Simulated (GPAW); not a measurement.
A self-consistent single point of BaF2 (Fm-3m, 3 atoms in the cell) with GPAW.

Level of theory: LDA (Perdew-Wang 92), GPAW PAW datasets LDA (gpaw-data 1.0.1) (plane waves; GPAW).

```
BaF2
1.0
    0.00000     3.15645     3.15645
    3.15645     0.00000     3.15645
    3.15645     3.15645     0.00000
Ba F
1 2
Direct
  0.00000   0.00000   0.00000
  0.25000   0.25000   0.25000
  0.75000   0.75000   0.75000
```

Reference input (self-consistent single point, DFT PBE, plane waves, GPAW PAW datasets PBE (gpaw-data 1.0.1)): mode = pw; ecut = 900 eV; xc = PBE; kpts = 5 5 5; mesh shift (steps) = 0 0 0; occupations.name = fixed-uniform; nbands = -8; convergence.bands = -6; symmetry.symmorphic = false; symmetry.tolerance = 0.0005; maxiter = 150. This run's input differs from it in these lines:

```diff
@@ -14,3 +14,3 @@
 calc = GPAW(mode={'name': 'pw', 'ecut': 900},
-            xc='PBE',
+            xc='LDA',
             kpts=(5, 5, 5),
```

Its files differ too (potentials: GPAW PAW datasets LDA (gpaw-data 1.0.1)).

Output (repeated stretches shortened):

```
     iter     time        total  log10-change:
                         energy   eigst   dens
iter:   1 --:--:--   -19.504492   +1.73
iter:   2 --:--:--   -19.267596   +0.55  -1.15
iter:   3 --:--:--   -18.598536   -0.13  -1.19
iter:   4 --:--:--   -18.584913   -1.44  -1.41
iter:   5 --:--:--   -18.573677   -1.73  -1.45
iter:   6 --:--:--   -18.558286   -3.12  -2.08
iter:   7 --:--:--   -18.548765   -2.79  -2.22
iter:   8 --:--:--   -18.546338c  -3.03  -2.44
iter:   9 --:--:--   -18.546769c  -5.36  -2.81
iter:  10 --:--:--   -18.545995c  -2.82  -2.74
iter:  11 --:--:--   -18.545569c  -3.93  -2.90
iter:  12 --:--:--   -18.545569c  -5.51  -3.95
iter:  13 --:--:--   -18.545569c  -7.78c -4.03c
Converged after 13 iterations.

Dipole moment: (-0.000000, -0.000000, -0.000000) |e|*Ang

Energy contributions relative to reference atoms: (reference = -226505.691137)

Kinetic:        +11.501821
Potential:      -11.886491
External:        +0.000000
XC:             -18.135661
Entropy (-ST):   +0.000000
Local:           -0.025238
SIC:             +0.000000
--------------------------
Free energy:    -18.545569
Extrapolated:   -18.545569

Showing only first 2 kpts
 Kpt  Band  Eigenvalues  Occupancy
  0    10      0.94290    2.00000
  0    11      0.94290    2.00000
  0    12      7.18559    0.00000
  0    13      9.92038    0.00000

  1    10      0.97412    2.00000
  1    11      0.97412    2.00000
  1    12      8.19381    0.00000
  1    13      9.56636    0.00000

Fermi level: 4.09634

Gap: 6.179 eV
Transition (v -> c):
   [... lines left out ...]
Direct gap: 6.243 eV
Transition at: (s=0, k=0, n=11, [0.00, 0.00, 0.00])
Energy (eV): -18.545569

Forces in eV/Ang:
  0 Ba    0.00000    0.00000   -0.00000
  1 F    -0.00000   -0.00000    0.00000
  2 F    -0.00000    0.00000   -0.00000

Stress tensor:
     0.044860    -0.000000     0.000000
    -0.000000     0.044860     0.000000
     0.000000     0.000000     0.044860
Stress (GPa, Voigt): [ 7.1874  7.1874  7.1874  0.      0.     -0.    ]
```

The run converged in 13 iterations. GPAW prints stress with tension positive. Against the reference run the gap on the mesh goes from 6.543 to 6.179 eV.

At such cutoffs GPAW's stress carries a finite-basis (Pulay) error, which enters relaxed cells too; its log prints stress with tension positive.

The starting cell comes from a database of computed structures (which also holds hypothetical and non-ambient phases and stackings), without a prior relaxation at this level. Its lattice was rescaled by a random factor within 2.5 % of one.
